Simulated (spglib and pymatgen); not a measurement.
TmSeO3F: monoclinic, a = 6.5885 Å, b = 6.9255 Å, c = 7.1619 Å, α = 90.00°, β = 98.32°, γ = 90.00°.

**Question.** Compute d for (0 -1 3) and (-1 -2 3) and their interplanar angle.

**Answer.** d(0 -1 3) = 2.236 Å, d(-1 -2 3) = 1.934 Å, angle between normals 23.9°; both lie in the zone [3 -3 -1].

**Question.** Compute d for (211) and (-2 3 1) and their interplanar angle.

**Answer.** d(211) = 2.605 Å, d(-2 3 1) = 1.860 Å, angle between normals 93.2°; both lie in the zone [-1 -2 4].

**Question.** Give the spacings of the planes (2 2 -1) and (3 -2 -1) and the angle between them.

**Answer.** d(2 2 -1) = 2.326 Å, d(3 -2 -1) = 1.837 Å, angle between normals 74.6°; both lie in the zone [-4 -1 -10].

The structure is the DFT-relaxed one (GGA, GGA+U or r2SCAN) of Materials Project entry mp-557457. Analysis: spglib and pymatgen, 0.01 Å.
